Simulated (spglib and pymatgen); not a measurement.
## Tb$_{2}$Co$_{3}$Ge$_{5}$: one structure

Here is the system:

```
Tb2Co3Ge5
1.0
    5.54901    -5.89558     0.00000
    5.54901     5.89558     0.00000
   -2.82165     0.00000     4.99125
Tb Co Ge
4 6 10
Cartesian
  6.05794  -1.64263   3.65779
  2.21844   1.64263   1.33346
  0.80762  -1.64263   3.82909
  7.46876   1.64263   1.16216
  1.96469   1.65913   4.40588
  6.31169  -1.65913   0.58537
  4.90087   1.65913   3.08100
  3.37551  -1.65913   1.91025
  3.43278   5.86988   3.74344
  4.84360  -5.86988   1.24781
  3.43278  -0.08914   3.74344
  4.84360   0.08914   1.24781
 -0.01533   1.08632   3.35367
  8.29171  -1.08632   1.63758
  6.88089   1.08632   4.13321
  1.39549  -1.08632   0.85805
  3.43278   3.36249   3.74344
  4.84360  -3.36249   1.24781
  3.43278  -3.23266   3.74344
  4.84360   3.23266   1.24781
```

### Question
Find the space group, the conventional cell and the occupied Wyckoff positions.

### Answer
Monoclinic, point group 2/m, Pearson symbol mS40; the primitive cell holds 20 atoms. Sites, in one of the equivalent choices of origin:

Space group C2/c (No. 15); a = 11.0980 Å, b = 11.7912 Å, c = 5.7336 Å, α = γ = 90.00°, β = 119.48°

| atom | site | symmetry | x | y | z |
|---|---|---|---|---|---|
| Tb | 8f | 1 | 0.2322 | 0.3607 | 0.2328 |
| Co | 8f | 1 | 0.0985 | 0.6407 | 0.1173 |
| Co | 4e | 2 | 0.0000 | 0.0022 | 0.7500 |
| Ge | 4e | 2 | 0.0000 | 0.4924 | 0.2500 |
| Ge | 8f | 1 | 0.1694 | 0.0921 | 0.1719 |
| Ge | 4e | 2 | 0.0000 | 0.2148 | 0.7500 |
| Ge | 4e | 2 | 0.0000 | 0.2258 | 0.2500 |

The structure is the DFT-relaxed one (GGA, GGA+U or r2SCAN) of Materials Project entry mp-1005831. (spglib and pymatgen; tolerance 0.01 Å.)
